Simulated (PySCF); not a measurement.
Gas-phase reaction: 2 Cu + Br2 → 2 CuBr

Computed with PySCF and rigid-rotor harmonic-oscillator thermochemistry at 1 bar. † marks an energy on the PBE0/def2-TZVP geometry and frequencies; other levels use their own. CCSD(T) freezes the core. 6-31G* has spherical d functions here. Open shells (unrestricted): Cu (multiplicity 2); the rest are closed-shell singlets. Br, Cu: all electrons, no relativistic terms. CCSD(T) isn't extrapolated to the basis-set limit; its ΔH°(298 K) is -476.4 kJ in def2-SVP and -448.7 kJ in def2-TZVPP. The harmonic model lacks anharmonicity and excited electronic states, which grow with temperature; levels with a mode under 35 cm⁻¹ are left out. Warning, large T1 diagnostic: CuBr (CCSD(T)/def2-SVP†).

ΔH° and ΔS° at 298 K: CCSD(T)/def2-SVP† -476 kJ, -80 J/K; HF/6-31G* -588 kJ, -79 J/K; HF/def2-TZVP† -387 kJ, -80 J/K.

Task: With the heat capacities included, give log10 K (1 bar) at 1000, 1200, 1400, 1600, 2000 K from CCSD(T)/def2-SVP†, HF/6-31G*, HF/def2-TZVP†.

Result: 
```csv
T (K),CCSD(T)/def2-SVP†,HF/6-31G*,HF/def2-TZVP†
1000,20.6,26.5,15.9
1200,16.4,21.3,12.5
1400,13.4,17.6,10.1
1600,11.1,14.9,8.2
2000,8.0,11.0,5.7
```
